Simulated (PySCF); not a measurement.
Gas-phase reaction: 2 (CH3)3Si + C2H6 = 2 H2CSiH2 + 2 C3H8

Energies from PySCF (xtb for GFN2), thermal terms from the rigid-rotor harmonic-oscillator model, ideal gas at 1 bar. † marks an energy on the PBE0/def2-TZVP geometry and frequencies; other levels use their own. MP2 freezes the core. 6-31G* has spherical d functions here. Open shells (unrestricted): (CH3)3Si (multiplicity 2); the rest are closed-shell singlets. GFN2 has no spin-polarisation term. (CH3)3Si, H2CSiH2: computed as isolated molecules; such fragments, hydroxides, amides, oligomers or adducts are transient or little studied in the gas. MP2 isn't extrapolated to the basis-set limit.

```tsv
level	ΔH°(298 K), kJ
BLYP/def2-TZVP†	…
GFN2-xTB	-80
HF/6-31G*	277
M06-2X/def2-TZVP†	…
MP2/def2-SVP†	195
MP2/def2-TZVPP†	222
PBE0/def2-QZVP†	246
PBE0/def2-SVP†	…
LDA/def2-TZVP†	223
ωB97X-V/def2-TZVP†	…
```

### Question
Fill in the missing entries.

### Answer

- BLYP/def2-TZVP†, ΔH°(298 K), kJ: 169
- M06-2X/def2-TZVP†, ΔH°(298 K), kJ: 236
- PBE0/def2-SVP†, ΔH°(298 K), kJ: 231
- ωB97X-V/def2-TZVP†, ΔH°(298 K), kJ: 226
